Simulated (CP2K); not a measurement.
Consider 3-aminofuran at its PBE geometry (Å).

```xyz
11

N     1.8866   -0.0039   -0.0491
C     0.4822   -0.0650   -0.0842
C    -0.4059    0.8065    0.6375
C    -1.6733    0.4781    0.2486
O    -1.6535   -0.5359   -0.6687
C    -0.3200   -0.8662   -0.8603
H     2.2520    0.2607    0.8626
H     2.3398   -0.8558   -0.3696
H    -0.1273    1.5814    1.3442
H    -2.6536    0.8544    0.5159
H    -0.1270   -1.6543   -1.5768
```

Method: CP2K XAS_TDP, all-electron GAPW, PBEh(45%), aug-cc-pVDZ, TDA, GW2X-corrected core level, no relativity.

Question: Where do the C K-edge lines lie, and how strong are they?

Leading lines: C2 289.01 eV, C3 287.97 eV, C4 288.53 eV and C6 288.64 eV. The leading line of an atom is its first one with 35 % of the strongest within 2.5 eV of its lowest line over the strength cut. Core ionisation energies at this level: C3 291.82, C4 293.17, C2 292.74 and C6 292.50 eV.

The first six lines of each atom with a strength over 0.0015:

```tsv
atom	energy (eV)	states	strength, one atom	above the computed threshold
C2 (bonded to 2 C and N)	289.01	1	0.0535	
	290.87	1	0.0028	
	291.11	1	0.0087	
	291.72	1	0.0020	
	292.46	1	0.0023	
	292.55	1	0.0037	
C3 (bonded to 2 C and H)	287.97	1	0.0413	
	289.98	1	0.0086	
	290.54	1	0.0031	
	290.75	1	0.0065	
	291.03	1	0.0025	
	291.48	1	0.0024	
C4 (bonded to C, O and H)	288.53	1	0.0535	
	291.38	1	0.0135	
	292.00	1	0.0029	
	292.29	1	0.0127	
	292.66	1	0.0033	
	292.90	1	0.0040	
C6 (bonded to C, O and H)	288.64	1	0.0430	
	290.75	1	0.0066	
	291.03	1	0.0177	
	291.53	1	0.0053	
	291.89	1	0.0029	
	292.02	1	0.0073
```

Lines are vertical, at one geometry, with no vibrational structure. GW2X ionisation energies and lines can be off by 1 to 2 eV either way, and a good line position may hide errors that cancel. These values hold no scalar relativity, about 0.1 eV for C 1s. Rydberg lines, and the discretised continuum above threshold, depend on the basis and the box.

Cost of the run (CP2K, core-level spectrum, PBEh(45%), all-electron, C4H5NO, 11 atoms, basis aug-cc-pVDZ): 40 s of wall time on 2 threads of Arm Neoverse V1, shared host.

[Banner, clock and machine lines of the logs are left out without a mark of their own.]

[Logs are printed without paths, hosts, clocks, repeated set-up lines and the standing remarks that a program may print on its own settings, such as how far it seeks lower states.]

[Hosts, paths, dates, database ids (printed as entryN), source tags and the programs' standing remarks are cut or masked in the printed files.]
